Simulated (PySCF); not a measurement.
Gas-phase reaction: 2 BCl3.NH3 + BH ⇌ 3 BHCl2 + 2 NH2

Computed with PySCF and rigid-rotor harmonic-oscillator thermochemistry at 1 bar. † marks an energy on the PBE0/def2-TZVP geometry and frequencies; other levels use their own. CCSD(T) freezes the core. 6-31G* has spherical d functions here. Open shells (unrestricted): NH2 (multiplicity 2); the rest are closed-shell singlets. B3LYP is the form with VWN-RPA correlation. Adducts (BCl3.NH3) have no counterpoise correction, and HF, PBE, BLYP, B3LYP and PBE0 lack dispersion. BCl3.NH3: computed as isolated molecules; such fragments, hydroxides, amides, oligomers or adducts are transient or little studied in the gas. CCSD(T) isn't extrapolated to the basis-set limit; its ΔH°(298 K) is 255.6 kJ in def2-SVP and 262.8 kJ in def2-TZVPP. The harmonic model lacks anharmonicity and excited electronic states, which grow with temperature; levels with a mode under 35 cm⁻¹ are left out. Internal rotation in BCl3.NH3 is treated as a harmonic vibration of one conformer, which makes the entropy rough.

ΔH° and ΔS° at 298 K: B3LYP/6-31G* 193 kJ, 361 J/K; CCSD(T)/def2-TZVPP† 263 kJ, 360 J/K; HF/6-31G* 58 kJ, 367 J/K; HF/def2-TZVP† 56 kJ, 360 J/K.

Task: With the heat capacities included, give log10 K (1 bar) at 800, 1000, 1200, 1800, 2000 K from B3LYP/6-31G*, CCSD(T)/def2-TZVPP†, HF/6-31G*, HF/def2-TZVP†.

Result: 
```
T (K)  B3LYP/6-31G*  CCSD(T)/def2-TZVPP†  HF/6-31G*  HF/def2-TZVP†
-----  ------------  -------------------  ---------  -------------
800             6.0                  1.4       15.2           14.9
1000            8.4                  4.7       15.8           15.5
1200            9.9                  6.8       16.2           15.8
1800           12.3                 10.3       16.7           16.3
2000           12.8                 10.9       16.7           16.3
```
